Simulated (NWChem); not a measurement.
System: CH$_{4}$ClFOSi; SMILES CO[Si@H](F)Cl

```xyz
9

C     -0.9206     2.0492    -0.4789
O     -0.1257     1.4445     0.5332
Si     0.5225    -0.0698     0.4927
F      1.7240    -0.1648    -0.6047
Cl    -0.9050    -1.4494    -0.0912
H     -1.7105     1.3576    -0.8450
H     -0.2977     2.3657    -1.3432
H     -1.4070     2.9464    -0.0477
H      1.0612    -0.3690     1.8402
```
Atoms are numbered in this order, from 1.

Program: NWChem. Pople sets run with spherical d functions. Geometry: optimised at PBE-D3(BJ)/def2-SVP. Level: B3LYP/6-31G* with SMD (1 M gas to 1 M solution), gas-phase geometry. Reactions with the solvent are ignored.

Task: Predict the results for solvent cyclohexanone. Quantities: solvation free energy (kcal/mol); cavity-dispersion-structure term (kcal/mol); dipole in solution (D).

Result: 
- solvation free energy (kcal/mol): -2.8
- cavity-dispersion-structure term (kcal/mol): 0.0
- dipole in solution (D): 1.76
